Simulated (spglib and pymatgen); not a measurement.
```yaml
crystal:
  lattice:
    - [-1.57359, 1.57359, 3.91276]
    - [1.57359, -1.57359, 3.91276]
    - [1.57359, 1.57359, -3.91276]
  atoms:
    - { symbol: Ta, position: [0.00000, 0.00000, 0.00000] }
    - { symbol: Ni, position: [0.33350, 0.33350, 0.00000] }
    - { symbol: Ni, position: [0.66650, 0.66650, 0.00000] }
```

Task: Give the reciprocal lattice vectors (with 2π) and the volume of the Brillouin zone.

Result: rows in 1/Å:
```
0.0000  1.9965  0.8029
1.9965  0.0000  0.8029
1.9965  1.9965  0.0000
```

Zone volume 6.401 Å⁻³.

Task: How many irreducible k-points remain of a Γ-centred 16×16×16 mesh, with time reversal?

Result: 349 of 4096.

The structure is the DFT-relaxed one (GGA, GGA+U or r2SCAN) of Materials Project entry mp-1157. By spglib and pymatgen, symprec 0.01 Å.
